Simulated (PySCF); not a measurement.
Gas-phase reaction: SrCl + BrCl = SrBr + 2 Cl

Computed with PySCF and rigid-rotor harmonic-oscillator thermochemistry at 1 bar. † marks an energy on the PBE0/def2-TZVP geometry and frequencies; other levels use their own. MP2 freezes the core. Open shells (unrestricted): SrCl (multiplicity 2), SrBr (multiplicity 2), Cl (multiplicity 2); the rest are closed-shell singlets. Spin-orbit splitting is ignored; it lowers the true energy and changes the entropy of Cl. B3LYP is the form with VWN-RPA correlation. Sr: scalar-relativistic def2 core potential, no spin-orbit coupling. Br: all electrons, no relativistic terms. MP2 isn't extrapolated to the basis-set limit.

```csv
level,"ΔH°(298 K), kJ"
B3LYP/def2-TZVP†,262
HF/def2-TZVP†,…
M06-2X/def2-TZVP†,271
MP2/def2-SVP†,209
MP2/def2-TZVPP†,270
PBE/def2-SVP,…
LDA/def2-TZVP†,…
ωB97M-V/def2-TZVP†,…
```

Q: What belongs in the gaps?

A: 
- HF/def2-TZVP†, ΔH°(298 K), kJ: 101
- PBE/def2-SVP, ΔH°(298 K), kJ: 301
- LDA/def2-TZVP†, ΔH°(298 K), kJ: 375
- ωB97M-V/def2-TZVP†, ΔH°(298 K), kJ: 281
